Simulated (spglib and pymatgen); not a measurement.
Space group I4/mcm (No. 140); a = 5.1105 Å, b = 5.1105 Å, c = 4.2439 Å, α = 90.00°, β = 90.00°, γ = 90.00°

| atom | site | symmetry | x | y | z |
|---|---|---|---|---|---|
| Cr | 8h | m.2m | 0.3344 | 0.1656 | 0.0000 |
| B | 4a | 422 | 0.0000 | 0.0000 | 0.2500 |

In the conventional cell, repeated periodically, the B atom at (0.0000, 0.0000, 0.2500) of the first cell is removed; no atom relaxes.

Give the symmetry of the changed crystal and its independent sites.

Tetragonal, point group 422 (order 8, from 16), Pearson symbol tP11. Geometry alone; nothing is said of energy. Sites in one of the equivalent settings:

Space group P422 (No. 89); a = 5.1105 Å, b = 5.1105 Å, c = 4.2439 Å, α = 90.00°, β = 90.00°, γ = 90.00°

| atom | site | symmetry | x | y | z |
|---|---|---|---|---|---|
| Cr | 8p | 1 | 0.1656 | 0.3344 | 0.2500 |
| B | 1b | 422 | 0.0000 | 0.0000 | 0.5000 |
| B | 1c | 422 | 0.5000 | 0.5000 | 0.0000 |
| B | 1d | 422 | 0.5000 | 0.5000 | 0.5000 |

Structure: Materials Project mp-15809, relaxed with DFT. Worked out with spglib and pymatgen to 0.01 Å.
